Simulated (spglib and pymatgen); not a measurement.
**Nb4N3 in I4/mmm**

Space group I4/mmm (No. 139); a = 4.4292 Å, b = 4.4292 Å, c = 8.7118 Å, α = 90.00°, β = 90.00°, γ = 90.00°

| atom | site | symmetry | x | y | z |
|---|---|---|---|---|---|
| Nb | 4c | mmm. | 0.0000 | 0.5000 | 0.0000 |
| Nb | 4e | 4mm | 0.0000 | 0.0000 | 0.2539 |
| N | 4d | -4m2 | 0.0000 | 0.5000 | 0.2500 |
| N | 2a | 4/mmm | 0.0000 | 0.0000 | 0.0000 |

All N atoms are moved by 0.15 Å along [010], the rest is kept.

### Question
Which space group has the crystal after this change?

### Answer
Orthorhombic, point group mm2 (order 4, from 16), Pearson symbol oI14. Sites in one of the equivalent settings:

Space group Imm2 (No. 44); a = 4.4292 Å, b = 8.7118 Å, c = 4.4292 Å, α = 90.00°, β = 90.00°, γ = 90.00°

```tsv
atom	site	symmetry	x	y	z
Nb	2b	mm2	0.5000	0.0000	0.0000
Nb	2a	mm2	0.0000	0.0000	0.5000
Nb	4d	m..	0.0000	0.2539	0.0000
N	4d	m..	0.0000	0.2500	0.5339
N	2a	mm2	0.0000	0.0000	0.0339
```

Structure: Materials Project mp-569167, relaxed with DFT. Worked out with spglib and pymatgen to 0.01 Å.
